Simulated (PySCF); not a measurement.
Level of theory: PySCF 2.14.0 with TPSSh-D3(BJ)/def2-TZVP // r2SCAN-D4/def2-SVP. All species are isolated molecules in the gas phase. One relaxed conformer stands for a flexible species; it need not be the lowest. 

Reference species: [Cd(OCH3)2] (neutral, multiplicity 1).

```
Quantity                                                        Result
------------------------------------------------------------  --------
HOMO                                                          -6.35 eV
HOMO–LUMO gap                                                  4.51 eV
mean distance from the central atom to its bonded neighbours   1.966 Å
LUMO                                                          -1.84 eV
```

Changed species: [Cd(OCH3)(Br)] (1 of 2 OCH3 replaced by Br; the reference has 0 of 2 OCH3 replaced by Br).

Q: What does the change do to the HOMO, HOMO–LUMO gap, mean distance from the central atom to its bonded neighbours and LUMO?

A: the HOMO drops by 0.31 eV, to -6.66 eV; the HOMO–LUMO gap falls by 0.12 eV, to 4.39 eV; the mean distance from the central atom to its bonded neighbours rises by 0.221 Å, to 2.187 Å; the LUMO decreases by 0.43 eV, to -2.27 eV.
